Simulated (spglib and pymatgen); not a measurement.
MgNi3C in Pm-3m

Space group Pm-3m (No. 221); a = b = c = 3.7836 Å, α = β = γ = 90.00°

| atom | site | symmetry | x | y | z |
|---|---|---|---|---|---|
| Mg | 1a | m-3m | 0.0000 | 0.0000 | 0.0000 |
| Ni | 3c | 4/mm.m | 0.0000 | 0.5000 | 0.5000 |
| C | 1b | m-3m | 0.5000 | 0.5000 | 0.5000 |

In a 2×2×2 supercell of the conventional cell, repeated periodically, the C atom at (0.5000, 0.5000, 0.5000) of the first cell is replaced by Sc; no atom relaxes.

Q: Give the symmetry of the changed crystal and its independent sites.

A: Cubic, point group m-3m (order 48, from 48), Pearson symbol cP40. Sites in one of the equivalent settings:

Space group Pm-3m (No. 221); a = b = c = 7.5672 Å, α = β = γ = 90.00°

```csv
atom,site,symmetry,x,y,z
Mg,8g,.3m,0.2500,0.2500,0.2500
Ni,6e,4m.m,0.0000,0.0000,0.2500
Ni,12h,mm2..,0.0000,0.2500,0.5000
Ni,6f,4m.m,0.2500,0.5000,0.5000
Sc,1a,m-3m,0.0000,0.0000,0.0000
C,3d,4/mm.m,0.0000,0.0000,0.5000
C,3c,4/mm.m,0.0000,0.5000,0.5000
C,1b,m-3m,0.5000,0.5000,0.5000
```

The structure is the DFT-relaxed one (GGA, GGA+U or r2SCAN) of Materials Project entry mp-10700. Worked out with spglib and pymatgen to 0.01 Å.
